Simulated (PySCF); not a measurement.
Gas-phase reaction: SnH₄ + 2 OH = SnH₂ + 2 H₂O

Energies from PySCF (xtb for GFN2), thermal terms from the rigid-rotor harmonic-oscillator model, ideal gas at 1 bar. † marks an energy on the PBE0/def2-TZVP geometry and frequencies; other levels use their own. CCSD(T) freezes the core. Open shells (unrestricted): OH (multiplicity 2, electronic degeneracy 4); the rest are closed-shell singlets. GFN2 has no spin-polarisation term. Spin-orbit splitting is ignored; it lowers the true energy and changes the entropy of OH. B3LYP is the form with VWN-RPA correlation. Sn: scalar-relativistic def2 core potential, no spin-orbit coupling. SnH₂: computed as isolated molecules; such fragments, hydroxides, amides, oligomers or adducts are transient or little studied in the gas. CCSD(T) isn't extrapolated to the basis-set limit; its ΔH°(298 K) is -413.8 kJ in def2-SVP and -445.9 kJ in def2-TZVPP. The harmonic model lacks anharmonicity and excited electronic states, which grow with temperature; levels with a mode under 35 cm⁻¹ are left out.

ΔH° and ΔS° at 298 K: B3LYP/def2-TZVP† -448 kJ, 10 J/K; CCSD(T)/def2-SVP† -414 kJ, 10 J/K; CCSD(T)/def2-TZVPP† -446 kJ, 10 J/K; GFN2-xTB -761 kJ, 12 J/K.

### Question
With the heat capacities included, give log10 K (1 bar) at 500, 600, 800, 1200, 2500 K from B3LYP/def2-TZVP†, CCSD(T)/def2-SVP†, CCSD(T)/def2-TZVPP†, GFN2-xTB.

### Answer
```json
[
 {"T (K)": "500", "B3LYP/def2-TZVP†": "47.3", "CCSD(T)/def2-SVP†": "43.7", "CCSD(T)/def2-TZVPP†": "47.1", "GFN2-xTB": "80.1"},
 {"T (K)": "600", "B3LYP/def2-TZVP†": "39.4", "CCSD(T)/def2-SVP†": "36.5", "CCSD(T)/def2-TZVPP†": "39.3", "GFN2-xTB": "66.8"},
 {"T (K)": "800", "B3LYP/def2-TZVP†": "29.6", "CCSD(T)/def2-SVP†": "27.4", "CCSD(T)/def2-TZVPP†": "29.5", "GFN2-xTB": "50.2"},
 {"T (K)": "1200", "B3LYP/def2-TZVP†": "19.6", "CCSD(T)/def2-SVP†": "18.1", "CCSD(T)/def2-TZVPP†": "19.5", "GFN2-xTB": "33.4"},
 {"T (K)": "2500", "B3LYP/def2-TZVP†": "9.0", "CCSD(T)/def2-SVP†": "8.3", "CCSD(T)/def2-TZVPP†": "9.0", "GFN2-xTB": "15.8"}
]
```
